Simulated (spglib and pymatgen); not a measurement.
Film: Mn(PtO2)3, Cmmm (No. 65), a = 7.1433 Å, b = 10.0404 Å, c = 3.1966 Å, α = β = γ = 90.00°.

Substrate: GaN, P6₃mc (No. 186), a = b = 3.1889 Å, c = 5.1924 Å, α = β = 90.00°, γ = 120.00°; face (100).

**Question.** How well do low-index faces of Mn(PtO2)3 match GaN (100)? Give a small common cell within about 3 % in length and 1 % in angle.

**Answer.** This is not unique; one that fits is lattice matching after Zur and McGill, cells up to 250 Å², about 3 % in length and 1 % in angle, strain as put on the film; geometry alone, chemistry at the interface ignored.

```tsv
film face	film meshes	substrate meshes	area (Å²)	side 1 (Å)	side 2 (Å)	angle (°)	strain 1 (%)	strain 2 (%)
(100)	none	–	–	–	–	–	–	–
(010)	5	7	115.9	3.19	36.35	90.0	-0.2	+1.8
(001)	none	–	–	–	–	–	–	–
(110)	5	6	99.3	3.19	31.15	90.0	-0.2	+1.1
```

GaN: Coordinates from mp-804 of the Materials Project (computed, not measured).

The structure is the DFT-relaxed one (GGA, GGA+U or r2SCAN) of Materials Project entry mp-18971. Worked out with spglib and pymatgen to 0.01 Å.
